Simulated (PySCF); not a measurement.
Gas-phase reaction: CH2NH + 3 HCN → 2 N2H2 + C4H2

Energies from PySCF, thermal terms from the rigid-rotor harmonic-oscillator model, ideal gas at 1 bar. † marks an energy on the PBE0/def2-TZVP geometry and frequencies; other levels use their own. CCSD(T) freezes the core. 6-31G* has spherical d functions here. All species are closed-shell singlets. B3LYP is the form with VWN-RPA correlation. CH2NH: computed as isolated molecules; such fragments, hydroxides, amides, oligomers or adducts are transient or little studied in the gas. CCSD(T) isn't extrapolated to the basis-set limit; its ΔH°(298 K) is 403.3 kJ in def2-SVP and 393.6 kJ in def2-TZVPP. The harmonic model lacks anharmonicity and excited electronic states, which grow with temperature; levels with a mode under 35 cm⁻¹ are left out.

```csv
level,"ΔE electronic, kJ","ΔH°(298 K), kJ","ΔS°(298 K), J/K","ΔG°(1400 K), kJ"
B3LYP/6-31G*,363,373,-151,584
BLYP/def2-TZVP†,358,368,-148,575
CCSD(T)/def2-TZVPP†,383,394,-148,600
HF/def2-TZVP†,432,442,-148,649
M06-2X/def2-TZVP†,366,377,-148,583
PBE/def2-SVP,306,315,-148,522
PBE/def2-TZVP†,316,327,-148,533
r2SCAN/def2-TZVP†,339,350,-148,557
LDA/def2-TZVP†,259,270,-148,476
ωB97X-V/def2-TZVP†,361,372,-148,578
```
ΔH° is lowest at LDA/def2-TZVP† and highest at HF/def2-TZVP†. No reference value is set beside these.
